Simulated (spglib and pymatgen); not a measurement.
Total pair distribution g(r) of the ideal crystal, all pairs weighted alike, broadened by a Gaussian of σ = 0.08 Å:

```
r (Å) | g(r)
      1.9 |  0.00
      2.0 |  0.02
      2.1 | #### 0.51
      2.2 | ###################### 3.04
      2.3 | ############################## 4.16
      2.4 | ########### 1.49
      2.5 | ####### 1.00
      2.6 | ####### 1.02
      2.7 | ## 0.26
      2.8 |  0.02
      2.9 |  0.00
      3.0 |  0.00
      3.1 |  0.00
      3.2 |  0.00
      3.3 |  0.00
      3.4 | # 0.07
      3.5 | ### 0.44
      3.6 | ######### 1.30
      3.7 | ###################### 3.01
      3.8 | ############################# 3.99
      3.9 | ################### 2.58
      4.0 | ####### 0.92
      4.1 | ####### 0.91
      4.2 | ######### 1.18
      4.3 | ########### 1.48
      4.4 | ########### 1.52
      4.5 | ########## 1.35
      4.6 | ########### 1.47
      4.7 | ##### 0.70
      4.8 | # 0.12
      4.9 |  0.06
      5.0 | # 0.07
      5.1 |  0.03
      5.2 | ## 0.22
      5.3 | ######## 1.13
      5.4 | ############## 1.93
      5.5 | ########## 1.43
      5.6 | ####### 0.95
      5.7 | ######## 1.17
      5.8 | ######### 1.27
      5.9 | ####### 0.93
      6.0 | #### 0.55
```

Q: Which structure gives this pair distribution?
(A) FeCu2GeS4, I-42m (No. 121), a = b = 5.3387 Å, c = 10.4674 Å, α = β = γ = 90.00°
(B) Cu2HgGeS4, Pmn2₁ (No. 31), a = 7.6781 Å, b = 6.5215 Å, c = 6.3082 Å, α = β = γ = 90.00°
(C) MnCu2GeS4, Pmn2₁ (No. 31), a = 7.5932 Å, b = 6.5045 Å, c = 6.2396 Å, α = β = γ = 90.00°
(D) CuHgSI, Pna2₁ (No. 33), a = 7.2102 Å, b = 8.5118 Å, c = 7.0847 Å, α = β = γ = 90.00°

A: B, Cu2HgGeS4, Pmn2₁ (No. 31), a = 7.6781 Å, b = 6.5215 Å, c = 6.3082 Å, α = β = γ = 90.00°

Other candidates: CuHgSI, DFT-relaxed, Materials Project mp-542426; MnCu2GeS4, DFT-relaxed, Materials Project mp-20474; FeCu2GeS4, DFT-relaxed, Materials Project mp-22053.

Coordinates from mp-557574 of the Materials Project (computed, not measured). Analysis: spglib and pymatgen, 0.01 Å.
